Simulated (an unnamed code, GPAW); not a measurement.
# An In chain with two Co atoms in line: relaxation, then transmission at several levels

Aim: the conductance of an In chain with two Co atoms in line after relaxation, and whether geometry, basis or functional moves it most.

Calculated with GPAW 26.7.0 and the unnamed code; unnamed-code plane waves; relaxation of the junction with the lead ends held; PAW set soft_1, in the first sound run; inputs show where later runs differ.

## (1) The structure

The cell holds 14 atoms: 12 In and 2 Co. Cell: a = 9.000 Å, b = 9.000 Å, c = 39.682 Å, α = 90.0°, β = 90.0°, γ = 90.0°. Regions: left lead, 6 atoms (6 In); channel, 2 atoms (2 Co); right lead, 6 atoms (6 In). Vacuum lies along a and b. The structure is stacked along c, and the current runs across the ab planes.

## (2) Relaxation

Transmission follows bond lengths closely, so the atoms between the held lead ends are relaxed first, from a slightly shaken start that lets symmetry break.

input.yaml reads:

```yaml
crystal:
  lattice:
    - [9.0, 0.0, 0.0]
    - [0.0, 9.0, 0.0]
    - [0.0, 0.0, 39.682]
  atoms:
    - { symbol: In, position: [0.5, 0.5, 0.0371705055] }
    - { symbol: In, position: [0.5, 0.5, 0.1115115166] }
    - { symbol: In, position: [0.5, 0.5, 0.1858525276] }
    - { symbol: In, position: [0.5, 0.5, 0.2601935386] }
    - { symbol: In, position: [0.5023183992, 0.4967350861, 0.3333449748] }
    - { symbol: In, position: [0.4902500981, 0.4988225595, 0.409818764] }
    - { symbol: Co, position: [0.5001102421, 0.5017061468, 0.4736832102], spin: 2.0 }
    - { symbol: Co, position: [0.4970595138, 0.5088409557, 0.5264274168], spin: 2.0 }
    - { symbol: In, position: [0.5012451769, 0.5091319361, 0.5910380633] }
    - { symbol: In, position: [0.5003809817, 0.4982937349, 0.6657183558] }
    - { symbol: In, position: [0.5, 0.5, 0.7398064614] }
    - { symbol: In, position: [0.5, 0.5, 0.8141474724] }
    - { symbol: In, position: [0.5, 0.5, 0.8884884834] }
    - { symbol: In, position: [0.5, 0.5, 0.9628294945] }
magnetization:
  spin_polarized: true
kpoints:
  mp_grid: { grid: [1, 1, 2] }
hamiltonian:
  xc: pbe
  pseudopotentials: { kind: paw, paw: { folder: soft_1 } }
scf:
  occupations: { method: fermi_dirac, width: 0.1 }
relax:
  f_tol: 0.03
  max_steps: 80
  constraints: [{ sites: [0, 1, 2, 3, 10, 11, 12, 13] }]
```

Run with:

```sh
$ dft run input.yaml --threads 4 --pin off --max-ram 8192MiB --backend cpu --events-out ev --progress --plain --runs-dir out
```

Numbers of over 12 decimals in the logs are rounded to 6 here.

The program printed:

```text
Engine: dft, aarch64-unknown-linux-gnu
Pseudopotentials: kind: paw
Pseudopotential: In, paw, valence charge 13, recommended cutoff 420 eV (normal), soft_1/In.paw
Pseudopotential: Co, paw, valence charge 17, recommended cutoff 420 eV (normal), soft_1/Co.paw
Functional definition: PBE
  parameter kappa = 0.804
  parameter beta = 0.066725
  exchange = pbe_x(kappa = kappa, mu = beta*pi^2/3)
  correlation = pbe_c(beta = beta)
Crystal: 14 atoms, lattice volume = 3214.242 Å³
Basis set: ecut = 420 eV, 62761 PW (Γ), exchange–correlation on 128×128×540 points (8 copies of the dense FFT grid, shifted against one another)
Bands: 117, of which v1, the nominal top of the filled ones, is band 95 counted from 1 (94 counted from 0)
Symmetry: 1 space group operations
Space group: P1 (ITA 1), of the structure as read, at distance tolerance 1.5e-4 Å
Magnetic group: BNS 1.1 (UNI 1), of the structure as read, at distance tolerance 1.5e-4 Å
k-points: 2
Non-local potential: In, projectors of the file, l = 0: 2, l = 1: 2, l = 2: 2, l = 3: 1
Non-local potential: Co, projectors of the file, l = 0: 3, l = 1: 2, l = 2: 3, l = 3: 1
PAW form: soft (Blöchl's): semilocal exchange-correlation on the pseudo side does not see the compensation charge
PAW one-centre angular grid: In, 590 points (default); XC on 64 Gauss nodes
PAW one-centre angular grid: Co, 590 points (default); XC on 64 Gauss nodes
Initial density: superposition of atomic densities (neutral atoms: chi_scale 0, normalization atom)
Starting moments: Σ|m| = 4 μB on 2 of 14 sites
Initial wavefunctions: pseudopotential atomic-orbital guess
Functional: x = pbe(κ = 0.804, μ = 0.219515), c = pbe(β = 0.066725)
SCF iter   1: F=—  HF=-77404.389565 eV  |F-HF|=—  |Δ(HF+E_count)|=         —  Δρ=1.29e-2 (↑9.43e-3 ↓1.29e-2)  dr2=3.97e1  dr2_m=1.18e-1  M=3.076 μB ∫|m|=3.908 μB  β_m=0.30  ethr=3.10e-3  ⟨swp⟩=10.2  Hψ=2136  notcnv=0
Mixer restart at iter 1: flushing history
preconditioner: auto → LDOS  [metal: Δε(μ)=0.032 eV  Ē_g=12.231 eV  σ=0.100 eV  W_gap=0.08  n_scr=288 (ndim 8)  ℏωp=8.6 eV  f_vac=0.697  D(μ)=36.31/eV (n_scr^D=142)]
spin=Collinear: LDOS preconditioning applied to the charge; magnetization (m = ρ↑ − ρ↓) channel mixes plain (no charge-response kernel on spin).
SCF iter   2: F=—  HF=-77405.090520 eV  |F-HF|=—  |Δ(HF+E_count)|=   7.01e-1  Δρ=7.08e-3 (↑6.73e-3 ↓7.08e-3)  dr2=1.67e1  dr2_m=2.52e-2  M=3.180 μB ∫|m|=4.247 μB  β_m=0.56  ethr=3.10e-3  ⟨swp⟩=3.0  Hψ=741  notcnv=0
SCF iter   3: F=—  HF=-77406.770594 eV  |F-HF|=—  |Δ(HF+E_count)|=    1.68e0  Δρ=2.53e-3 (↑2.53e-3 ↓1.15e-3)  dr2=4.78e-1  dr2_m=1.90e-2  M=3.333 μB ∫|m|=4.817 μB  β_m=0.69  ethr=3.10e-3  ⟨swp⟩=4.0  Hψ=738  notcnv=0
SCF iter   4: F=—  HF=-77407.223973 eV  |F-HF|=—  |Δ(HF+E_count)|=   4.53e-1  Δρ=1.56e-3 (↑1.07e-3 ↓1.56e-3)  dr2=1.92e-1  dr2_m=2.93e-3  M=3.279 μB ∫|m|=5.098 μB  β_m=0.59  ethr=2.52e-4  ⟨swp⟩=2.5  Hψ=1050  notcnv=0
SCF iter   5: F=—  HF=-77407.183403 eV  |F-HF|=—  |Δ(HF+E_count)|=         —  Δρ=3.32e-4 (↑3.32e-4 ↓2.61e-4)  dr2=1.87e-2  dr2_m=1.10e-3  M=3.218 μB ∫|m|=5.188 μB  β_m=0.59  ethr=1.01e-4  ⟨swp⟩=2.0  Hψ=936  notcnv=0
SCF iter   6: F=—  HF=-77407.188408 eV  |F-HF|=—  |Δ(HF+E_count)|=   5.00e-3  Δρ=1.81e-4 (↑1.81e-4 ↓1.56e-4)  dr2=5.42e-3  dr2_m=4.10e-4  M=3.154 μB ∫|m|=5.306 μB  β_m=0.79  ethr=9.83e-6  ⟨swp⟩=2.0  Hψ=535  notcnv=0
SCF iter   7: F=—  HF=-77407.193105 eV  |F-HF|=—  |Δ(HF+E_count)|=   4.70e-3  Δρ=1.08e-4 (↑9.97e-5 ↓1.08e-4)  dr2=4.30e-4  dr2_m=2.71e-4  M=3.022 μB ∫|m|=5.549 μB  β_m=0.81  ethr=2.85e-6  ⟨swp⟩=2.0  Hψ=603  notcnv=0
SCF iter   8: F=—  HF=-77407.194746 eV  |F-HF|=—  |Δ(HF+E_count)|=   1.64e-3  Δρ=1.13e-4 (↑7.21e-5 ↓1.13e-4)  dr2=3.69e-4  dr2_m=2.22e-4  M=2.937 μB ∫|m|=5.699 μB  β_m=0.90  ethr=2.26e-7  ⟨swp⟩=2.5  Hψ=910  notcnv=0
SCF iter   9: F=—  HF=-77407.196789 eV  |F-HF|=—  |Δ(HF+E_count)|=   2.04e-3  Δρ=7.95e-5 (↑6.75e-5 ↓7.95e-5)  dr2=2.80e-4  dr2_m=1.20e-4  M=2.798 μB ∫|m|=5.919 μB  β_m=0.95  ethr=1.94e-7  ⟨swp⟩=3.0  Hψ=864  notcnv=0
SCF iter  10: F=—  HF=-77407.198491 eV  |F-HF|=—  |Δ(HF+E_count)|=   1.70e-3  Δρ=9.72e-5 (↑5.98e-5 ↓9.72e-5)  dr2=2.91e-4  dr2_m=1.47e-4  M=2.649 μB ∫|m|=6.133 μB  β_m=0.97  ethr=1.47e-7  ⟨swp⟩=3.0  Hψ=938  notcnv=0
SCF iter  11: F=—  HF=-77407.199765 eV  |F-HF|=—  |Δ(HF+E_count)|=   1.27e-3  Δρ=1.67e-4 (↑5.25e-5 ↓1.67e-4)  dr2=3.38e-4  dr2_m=2.57e-4  M=2.558 μB ∫|m|=6.245 μB  β_m=0.29  ethr=1.47e-7  ⟨swp⟩=2.0  Hψ=870  notcnv=0
SCF iter  12: F=-77407.203272 eV  HF=-77407.201717 eV  |F-HF|=1.55e-3  |Δ(HF+E_count)|=   1.95e-3  Δρ=2.95e-4 (↑4.51e-5 ↓2.95e-4)  dr2=5.58e-4  dr2_m=6.96e-4  M=2.471 μB ∫|m|=6.358 μB  β_m=0.30  ethr=1.47e-7  ⟨swp⟩=2.5  Hψ=890  notcnv=0  recentre
SCF iter  13: F=-77407.203284 eV  HF=-77407.201590 eV  |F-HF|=1.69e-3  |Δ(HF+E_count)|=   1.27e-4  Δρ=3.08e-4 (↑4.74e-5 ↓3.08e-4)  dr2=5.99e-4  dr2_m=7.56e-4  M=2.505 μB ∫|m|=6.305 μB  β_m=0.16  ethr=1.47e-7  ⟨swp⟩=2.0  Hψ=572  notcnv=0
SCF iter  14: F=-77407.207676 eV  HF=-77407.204185 eV  |F-HF|=3.49e-3  |Δ(HF+E_count)|=   2.59e-3  Δρ=4.50e-4 (↑4.50e-5 ↓4.50e-4)  dr2=1.14e-3  dr2_m=1.56e-3  M=2.462 μB ∫|m|=6.358 μB  β_m=0.20  ethr=1.47e-7  ⟨swp⟩=2.0  Hψ=870  notcnv=0
SCF iter  15: F=-77407.219864 eV  HF=-77407.211466 eV  |F-HF|=8.40e-3  |Δ(HF+E_count)|=   7.28e-3  Δρ=7.05e-4 (↑4.16e-5 ↓7.05e-4)  dr2=2.79e-3  dr2_m=3.77e-3  M=2.391 μB ∫|m|=6.450 μB  β_m=0.25  ethr=1.47e-7  ⟨swp⟩=2.0  Hψ=894  notcnv=0
SCF iter  16: F=-77407.252515 eV  HF=-77407.233207 eV  |F-HF|=1.93e-2  |Δ(HF+E_count)|=   2.17e-2  Δρ=1.10e-3 (↑4.17e-5 ↓1.10e-3)  dr2=7.53e-3  dr2_m=9.11e-3  M=2.272 μB ∫|m|=6.613 μB  β_m=0.28  ethr=1.47e-7  ⟨swp⟩=3.0  Hψ=946  notcnv=0
SCF iter  17: F=-77407.303973 eV  HF=-77407.284621 eV  |F-HF|=1.94e-2  |Δ(HF+E_count)|=   5.14e-2  Δρ=1.31e-3 (↑8.65e-5 ↓1.31e-3)  dr2=2.03e-2  dr2_m=1.32e-2  M=2.031 μB ∫|m|=7.015 μB  β_m=0.20  ethr=1.47e-7  ⟨swp⟩=3.0  Hψ=1324  notcnv=0
SCF iter  18: F=-77407.309577 eV  HF=-77407.350637 eV  |F-HF|=4.11e-2  |Δ(HF+E_count)|=   6.60e-2  Δρ=8.71e-4 (↑9.35e-5 ↓8.71e-4)  dr2=5.94e-2  dr2_m=5.72e-3  M=2.198 μB ∫|m|=6.841 μB  β_m=0.57  ethr=1.47e-7  ⟨swp⟩=4.0  Hψ=1384  notcnv=0
SCF iter  19: F=-77407.286647 eV  HF=-77407.319832 eV  |F-HF|=3.32e-2  |Δ(HF+E_count)|=   3.08e-2  Δρ=1.47e-3 (↑2.06e-4 ↓1.47e-3)  dr2=8.43e-2  dr2_m=1.55e-2  M=1.828 μB ∫|m|=7.520 μB  β_m=0.57  ethr=1.47e-7  ⟨swp⟩=4.0  Hψ=1383  notcnv=0  recentre
SCF iter  20: F=-77407.292514 eV  HF=-77407.268212 eV  |F-HF|=2.43e-2  |Δ(HF+E_count)|=   5.16e-2  Δρ=1.31e-3 (↑4.02e-5 ↓1.31e-3)  dr2=1.44e-2  dr2_m=1.30e-2  M=2.326 μB ∫|m|=6.583 μB  β_m=0.57  ethr=1.47e-7  ⟨swp⟩=4.0  Hψ=1439  notcnv=0  recentre
[...]
SCF 3 converged in 15 iterations: F = -77407.405166 eV  dr2 = 6.18e-7
relax step   3: F+E_penalty+E_count = -77407.40516554 eV  Δ(F+E_penalty+E_count) = -2.597e-2 eV  max|allowed force component| = 1.086e-1 eV/Å  Δτ_max = 0.2000 Å  (15 SCF iters, dr2 threshold 1.22e-6 eV, accepted)
[...]
relax step   4: F+E_penalty+E_count = -77407.44970209 eV  Δ(F+E_penalty+E_count) = -4.454e-2 eV  max|allowed force component| = 1.438e-1 eV/Å  Δτ_max = 0.2000 Å  (10 SCF iters, dr2 threshold 1.73e-6 eV, accepted)
[...]
relax step   5: F+E_penalty+E_count = -77407.50226629 eV  Δ(F+E_penalty+E_count) = -5.256e-2 eV  max|allowed force component| = 9.494e-2 eV/Å  Δτ_max = 0.1950 Å  (9 SCF iters, dr2 threshold 1.25e-5 eV, accepted)
[...]
relax step   6: F+E_penalty+E_count = -77407.52941107 eV  Δ(F+E_penalty+E_count) = -2.714e-2 eV  max|allowed force component| = 4.538e-2 eV/Å  Δτ_max = 0.2000 Å  (12 SCF iters, dr2 threshold 3.93e-6 eV, accepted)
[...]
relax step   7: F+E_penalty+E_count = -77407.53593157 eV  Δ(F+E_penalty+E_count) = -6.521e-3 eV  max|allowed force component| = 1.141e-2 eV/Å  Δτ_max = 0.1103 Å  (15 SCF iters, accepted)
[...]
relax step   8: F+E_penalty+E_count = -77407.53779248 eV  Δ(F+E_penalty+E_count) = -1.861e-3 eV  max|allowed force component| = 5.614e-3 eV/Å  Δτ_max = 0.0992 Å  (12 SCF iters, accepted)
[...]
relax step   9: F+E_penalty+E_count = -77407.53861169 eV  Δ(F+E_penalty+E_count) = -8.192e-4 eV  max|allowed force component| = 6.953e-3 eV/Å  Δτ_max = 0.0728 Å  (10 SCF iters, accepted)
SCF iter   1: F=—  HF=-77407.341690 eV  |F-HF|=—  |Δ(HF+E_count)|=         —  Δρ=4.02e-3 (↑2.11e-3 ↓4.02e-3)  dr2=3.93e-1  dr2_m=1.29e-1  M=3.469 μB ∫|m|=6.087 μB  β_m=0.30  ethr=1.53e-3  ⟨swp⟩=5.5  Hψ=1406  notcnv=0
preconditioner: auto → LDOS  [metal: Δε(μ)=0.017 eV  Ē_g=12.183 eV  σ=0.100 eV  W_gap=0.04  n_scr=288 (ndim 8)  ℏωp=8.6 eV  f_vac=0.719  D(μ)=27.51/eV (n_scr^D=102)]
spin=Collinear: LDOS preconditioning applied to the charge; magnetization (m = ρ↑ − ρ↓) channel mixes plain (no charge-response kernel on spin).
SCF iter   2: F=—  HF=-77407.406144 eV  |F-HF|=—  |Δ(HF+E_count)|=   6.45e-2  Δρ=2.73e-3 (↑1.31e-3 ↓2.73e-3)  dr2=9.95e-2  dr2_m=6.57e-2  M=3.485 μB ∫|m|=6.112 μB  β_m=0.48  ethr=2.07e-4  ⟨swp⟩=2.0  Hψ=645  notcnv=0
SCF iter   3: F=—  HF=-77407.521750 eV  |F-HF|=—  |Δ(HF+E_count)|=   1.16e-1  Δρ=8.20e-4 (↑3.73e-4 ↓8.20e-4)  dr2=5.88e-3  dr2_m=6.63e-3  M=3.505 μB ∫|m|=6.128 μB  β_m=0.60  ethr=5.23e-5  ⟨swp⟩=2.0  Hψ=861  notcnv=0
SCF iter   4: F=—  HF=-77407.539271 eV  |F-HF|=—  |Δ(HF+E_count)|=   1.75e-2  Δρ=2.66e-4 (↑1.20e-4 ↓2.66e-4)  dr2=2.69e-3  dr2_m=2.74e-4  M=3.518 μB ∫|m|=6.147 μB  β_m=0.54  ethr=3.09e-6  ⟨swp⟩=2.5  Hψ=864  notcnv=0
SCF iter   5: F=—  HF=-77407.539136 eV  |F-HF|=—  |Δ(HF+E_count)|=   1.35e-4  Δρ=7.82e-5 (↑3.09e-5 ↓7.82e-5)  dr2=2.04e-4  dr2_m=6.14e-5  M=3.517 μB ∫|m|=6.141 μB  β_m=0.77  ethr=1.41e-6  ⟨swp⟩=2.0  Hψ=854  notcnv=0
SCF iter   6: F=—  HF=-77407.539284 eV  |F-HF|=—  |Δ(HF+E_count)|=   1.48e-4  Δρ=2.02e-5 (↑1.28e-5 ↓2.02e-5)  dr2=1.29e-5  dr2_m=5.26e-6  M=3.515 μB ∫|m|=6.140 μB  β_m=0.77  ethr=1.07e-7  ⟨swp⟩=2.0  Hψ=885  notcnv=0
SCF iter   7: F=—  HF=-77407.539486 eV  |F-HF|=—  |Δ(HF+E_count)|=   2.02e-4  Δρ=1.23e-5 (↑3.41e-6 ↓1.23e-5)  dr2=3.85e-6  dr2_m=1.22e-6  M=3.515 μB ∫|m|=6.139 μB  β_m=0.89  ethr=6.80e-9  ⟨swp⟩=2.5  Hψ=903  notcnv=0
SCF iter   8: F=—  HF=-77407.539490 eV  |F-HF|=—  |Δ(HF+E_count)|=   3.61e-6  Δρ=7.34e-6 (↑4.04e-6 ↓7.34e-6)  dr2=2.41e-6  dr2_m=2.16e-7  M=3.515 μB ∫|m|=6.139 μB  β_m=0.88  ethr=2.03e-9  ⟨swp⟩=2.0  Hψ=893  notcnv=0
SCF iter   9: F=—  HF=-77407.539490 eV  |F-HF|=—  |Δ(HF+E_count)|=   4.56e-7  Δρ=3.60e-6 (↑2.26e-6 ↓3.60e-6)  dr2=6.47e-7  dr2_m=5.14e-8  M=3.515 μB ∫|m|=6.139 μB  β_m=0.87  ethr=1.27e-9  ⟨swp⟩=2.0  Hψ=886  notcnv=0
SCF iter  10: F=—  HF=-77407.539490 eV  |F-HF|=—  |Δ(HF+E_count)|=   1.69e-7  Δρ=1.36e-6 (↑9.85e-7 ↓1.36e-6)  dr2=1.21e-7  dr2_m=2.07e-8  M=3.516 μB ∫|m|=6.138 μB  β_m=0.88  ethr=3.41e-10  ⟨swp⟩=2.0  Hψ=870  notcnv=0
SCF iter  11: F=-77407.539490 eV  HF=-77407.539490 eV  |F-HF|=3.01e-8  |Δ(HF+E_count)|=   1.66e-7  Δρ=1.06e-6 (↑7.52e-7 ↓1.06e-6)  dr2=5.48e-8  dr2_m=1.63e-8  M=3.517 μB ∫|m|=6.137 μB  ethr=5.26e-11  ⟨swp⟩=2.0  Hψ=1725  notcnv=0
SCF 10 converged in 11 iterations: F = -77407.539490 eV  dr2 = 5.48e-8
relax step  10: F+E_penalty+E_count = -77407.53949036 eV  Δ(F+E_penalty+E_count) = -8.787e-4 eV  max|allowed force component| = 6.405e-3 eV/Å  Δτ_max = 0.1496 Å  (11 SCF iters, accepted)
SCF converged after 11 iterations
Magnetization: 3.5166 μB (96.7583 up, 93.2417 down)
Absolute magnetization: 6.1571 μB (∫|ρ↑−ρ↓|, with the PAW one-centre terms)
Spin contamination: 1.5110 ħ² per cell (⟨S²⟩ above its minimum at these occupations)
Per-site moments (μB) at R_I (Å): [(0.046140, 1.216875), (0.029301, 1.216875), (-0.0001322, 1.216875), (-0.025704, 1.216875), (-0.046879, 1.255475), (-0.046121, 1.089078), (1.884642, 0.882235), (1.884592, 0.882235), (-0.046025, 1.088994), (-0.046837, 1.256499), (-0.027465, 1.216875), (-0.00499347, 1.216875), (0.024321, 1.216875), (0.044152, 1.216875)]
Free energy (F): -77407.539490 eV
Harris-Foulkes:  -77407.539490 eV  (|F-HF|=3.01e-8)
Internal energy: -77406.667922 eV  (E = F + TS)
E sigma→0 (E₀):  -77407.103706 eV
Entropy (-TS):   -0.871569 eV (-62.255 meV/atom)
Fermi energy:    -1.925212 eV
--- Per-component energies (eV) ---
  E_band       = -3379.580301
  E_kinetic    = 3151.361872
  E_local      = -48210.265796  (includes V_loc(G=0)·N_el)
  E_nonlocal   = 4799.359737
  E_hartree    = 21270.331083
  E_xc         = -1885.934243
  E_vxc        = -1284.233325  (∫ρ·V_xc dr)
  E_paw        = -53615.433474  (= ΣΔE_a)
  E_vpaw       = -4376.472878  (= ΣTr[D̂ρ^β])
  E_aug_tail   = 0.001720  (compensation charges beyond the density's cutoff)
  E_ewald      = -2916.088820
  E_smearing   = -0.871569  (= −TS)
  E_closure    = 0.000000  (closes the sum)
  Σ components = -77407.539490   (vs F -77407.539490, Δ=0.00e0)
--- Forces (eV/Å), atoms counted from 1 ---
  atom   1  In    -0.01712019    -0.00023845     0.03800821
  atom   2  In     0.00382373    -0.00230266     0.07526294
  atom   3  In     0.05849374    -0.02590712    -0.00804781
  atom   4  In    -0.05420186     0.02081842     0.19030030
  atom   5  In    -0.00259816    -0.00100969    -0.00051647
  atom   6  In    -0.00149880     0.00092309     0.00007457
  atom   7  Co     0.00195536    -0.00133592    -0.00010121
  atom   8  Co     0.00043114    -0.00122104    -0.00048121
  atom   9  In    -0.00019423    -0.00063063     0.00095698
  atom  10  In     0.00119313     0.00640517     0.00283832
  atom  11  In    -0.00462627     0.05525121    -0.19250675
  atom  12  In     0.00859058    -0.06369298     0.00892892
  atom  13  In     0.00130915    -0.00401703    -0.07643382
  atom  14  In     0.00454378     0.01679664    -0.03832616
  max |Σ_I F_I| component: 1.61e-4 eV/Å
--- Relaxed structure (10 steps of the walk, 10 accepted, 0 SCFs on fresh bases) ---
  F+E_penalty+E_count = -77407.53949036 eV   max|allowed force component| = 6.405e-3 eV/Å
  atoms:
    - { symbol: In, position: [0.5, 0.5, 0.0371705055] }
    - { symbol: In, position: [0.5, 0.5, 0.111512] }
    - { symbol: In, position: [0.5, 0.5, 0.1858525276] }
    - { symbol: In, position: [0.5, 0.5, 0.2601935386] }
    - { symbol: In, position: [0.607865, 0.446825, 0.331879] }
    - { symbol: In, position: [0.514196, 0.481782, 0.406672] }
    - { symbol: Co, position: [0.509881, 0.472323, 0.473164] }
    - { symbol: Co, position: [0.523101, 0.483684, 0.526916] }
    - { symbol: In, position: [0.513247, 0.481606, 0.593406] }
    - { symbol: In, position: [0.521037, 0.380660, 0.668134] }
    - { symbol: In, position: [0.5, 0.5, 0.7398064614] }
    - { symbol: In, position: [0.5, 0.5, 0.8141474724] }
    - { symbol: In, position: [0.5, 0.5, 0.8884884834] }
    - { symbol: In, position: [0.5, 0.5, 0.962829] }
```

Run time: 8.9 min. Hardware: 4 threads of Arm Neoverse V1, shared host; peak memory 6 GiB; 34 min of CPU time.

Step by step:

```tsv
step	energy less that of the first step (eV)	largest force component (eV/Å)
1	0.0000	0.3641
2	-0.0161	0.1395
3	-0.0421	0.1086
4	-0.0867	0.1438
5	-0.1392	0.0949
6	-0.1664	0.0454
7	-0.1729	0.0114
8	-0.1747	0.0056
9	-0.1756	0.0070
10	-0.1764	0.0064
```

The atoms that moved most (Å):

```tsv
atom	dx	dy	dz	length
In10	0.186	-1.059	0.096	1.079
In5	0.950	-0.449	-0.058	1.052
Co8	0.234	-0.226	0.019	0.326
In6	0.216	-0.153	-0.125	0.292
In9	0.108	-0.248	0.094	0.286
Co7	0.088	-0.264	-0.021	0.279
```

Numbers from this step:

* free energy: -77407.5395 eV
* smearing term TS: 0.8716 eV
* magnetization: 3.517 μB
* absolute magnetization: 6.157 μB
* symmetry operations: 1

Site moment by atom:

```tsv
atom	site moment (μB)
In1	0.05
In2	0.03
In3	0.00
In4	-0.03
In5	-0.05
In6	-0.05
Co7	1.88
Co8	1.88
In9	-0.05
In10	-0.05
In11	-0.03
In12	0.00
In13	0.02
In14	0.04
```

The relaxation lowered the energy of the cell by 0.176 eV.

[end of part 1 of 4]

[Logs are printed without paths, hosts, clocks, repeated set-up lines and the standing remarks that a program may print on its own settings, such as how far it seeks lower states.]

[Hosts, paths, dates, database ids (printed as entryN), source tags and the programs' standing remarks are cut or masked in the printed files.]
